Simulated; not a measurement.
Subject: the energy of the reaction as written. Reaction: 2 Ge (diamond) + Nb (bcc) + 4 As (R-3m) → cell A. Negative: the products are lower in energy.

Cell A: a slab of composition NbGe2As4, 7 atoms, hexagonal cell of 3.72 Å (12.0 Å²), symmetry P-6m2 within 0.02 Å, 10.1 Å thick under 16 Å of vacuum, in-plane vectors held at the given values, so it may be strained; planes from bottom to top: As | Ge | As | Nb | As | Ge | As; a model cell; spin state with PBE: no moments, k-point mesh 9×9×1.
```xyz
7
Lattice="3.7200 0.0000 0.0000 -1.8600 3.2216 0.0000 0.0000 0.0000 26.2588" Properties=species:S:1:pos:R:3 pbc="T T T"
Nb     0.0000     2.1477    13.1294
As     1.8600     1.0739    14.6318
Ge     1.8600     1.0739    17.0474
As     0.0000     0.0000    18.1958
As     1.8600     1.0739    11.6270
Ge     1.8600     1.0739     9.2114
As     0.0000     0.0000     8.0630
```

Reference: Ge (diamond, Fd-3m), 2 atoms in the cell, k-point mesh 10×10×10 on the run's own vectors. Conventional cell: a = b = c = 5.700 Å, α = β = γ = 90.00°.

Reference: Nb (bcc, Im-3m), 1 atom in the cell; spin state with PBE: run without spin, k-point mesh 26×26×26 on the run's own vectors. Conventional cell: a = 3.267 Å, b = 3.267 Å, c = 3.267 Å, α = 90.00°, β = 90.00°, γ = 90.00°.

Reference: As (R-3m), 2 atoms in the cell, k-point mesh 12×12×12 on the run's own vectors. Conventional cell: a = b = 3.7838 Å, c = 10.1036 Å, α = β = 90.00°, γ = 120.00°.

Computed with an electronic-structure code (plane waves, PAW), the program's default PAW set, cutoff 420 eV. The structures are at rest with PBE+D3(BJ), within the held lattices; other levels are single points on them. Neutral cells; Fermi-Dirac smearing of at most 0.10 eV in the solids, energies taken to zero width. The lattices are those relaxed with PBE+D3(BJ) or held as stated, so at other levels the solids can be strained, which adds to the spread. A dispersion term (D3(BJ), or D4 for r2SCAN) was computed beside these levels and is taken off wherever the name lacks it. No zero-point or thermal terms. Cells are local rest points, mostly with their start's symmetry. No correction for cell size. Cell A has symmetry P-6m2 within 0.02 Å and got no random move, so less symmetric positions, which may lie lower, weren't tried.

Task: What value does PBE+D3(BJ) give?

Result: -0.17 eV, for 2 Ge (diamond) + Nb (bcc) + 4 As (R-3m) → cell A.

Task: How does the value move with the functional?

Result: 
```csv
Functional,value (eV),less PBE+D3(BJ)
PBE,-0.84,-0.67
```

The levels shown span 0.67 eV, from PBE (-0.84) to PBE+D3(BJ) (-0.17).

The program is an electronic-structure code.
